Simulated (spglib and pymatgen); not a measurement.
Data:

```xyz
40
Lattice="5.3028 0.0000 0.0000 -0.5596 8.5449 0.0000 -0.0207 -0.0967 11.5195" Properties=species:S:1:pos:R:3 pbc="T T T"
Cu     3.3269     8.1137     0.2684
Cu     1.3957     0.3345    11.2511
Cu     2.3716     4.2725     0.0000
Cu     2.6411    -0.0483     5.7598
Cu    -0.3237     5.9438     9.5762
Cu     5.0462     2.5044     1.9433
Cu     0.1224     0.6273     7.8275
Cu     4.6001     7.8210     3.6920
As     2.2278     7.6410     8.8481
As     2.4947     0.8073     2.6714
As    -0.2112     6.1794     6.3450
As     4.9337     2.2688     5.1746
As     4.8748     2.8159    10.2455
As    -0.1523     5.6324     1.2741
Pb     2.3939     3.8583     7.7043
Pb     2.3286     4.5899     3.8153
O      3.0219     8.2639     7.4220
O      1.7007     0.1844     4.0975
O      1.5288     6.0666     8.7894
O      3.1938     2.3816     2.7301
O      3.5354     7.5605     9.9886
O      1.1871     0.8878     1.5309
O      1.5687     0.2366     9.3711
O      3.1538     8.2116     2.1484
O      3.9446     6.3789     5.0813
O      0.7779     2.0694     6.4383
O      0.4743     7.7888     6.7124
O      4.2482     0.6595     4.8071
O      4.2930     5.5702     7.7699
O      0.4295     2.8781     3.7496
O      1.1020     5.1559     5.9222
O      3.6206     3.2924     5.5973
O      4.4395     2.0008     8.8021
O      0.2830     6.4474     2.7175
O      4.4512     1.9950     0.1313
O      0.2713     6.4532    11.3882
O      3.8539     4.2601    10.2316
O      0.8686     4.1882     1.2879
O      1.2376     3.2968    10.1545
O      3.4849     5.1514     1.3651
```

### Question
What is the symmetry of this crystal? Give space group, standard cell and sites.

### Answer
Triclinic, point group -1, Pearson symbol aP40; the primitive cell holds 40 atoms. Sites, in one of the equivalent choices of origin:

Space group P-1 (No. 2); a = 5.3028 Å, b = 8.5633 Å, c = 11.5200 Å, α = 90.47°, β = 90.10°, γ = 93.75°

```tsv
atom	site	symmetry	x	y	z
Cu	2i	1	0.2723	0.0502	0.9767
Cu	1e	-1	0.5000	0.5000	0.0000
Cu	1f	-1	0.5000	0.0000	0.5000
Cu	2i	1	0.9834	0.2950	0.1687
Cu	2i	1	0.0343	0.0811	0.6795
As	2i	1	0.4816	0.0971	0.2319
As	2i	1	0.0393	0.7294	0.5508
As	2i	1	0.0414	0.6604	0.1106
Pb	2i	1	0.4975	0.5409	0.3312
O	2i	1	0.3248	0.0256	0.3557
O	2i	1	0.6329	0.2814	0.2370
O	2i	1	0.2355	0.1054	0.1329
O	2i	1	0.3029	0.0369	0.8135
O	2i	1	0.1751	0.2485	0.5589
O	2i	1	0.8114	0.0819	0.4173
O	2i	1	0.1182	0.3405	0.3255
O	2i	1	0.2741	0.6092	0.5141
O	2i	1	0.1342	0.7572	0.2359
O	2i	1	0.8641	0.2336	0.0114
O	2i	1	0.2161	0.4914	0.1118
O	2i	1	0.7214	0.6042	0.1185
```

Coordinates from mp-1202558 of the Materials Project (computed, not measured). (spglib and pymatgen; tolerance 0.01 Å.)
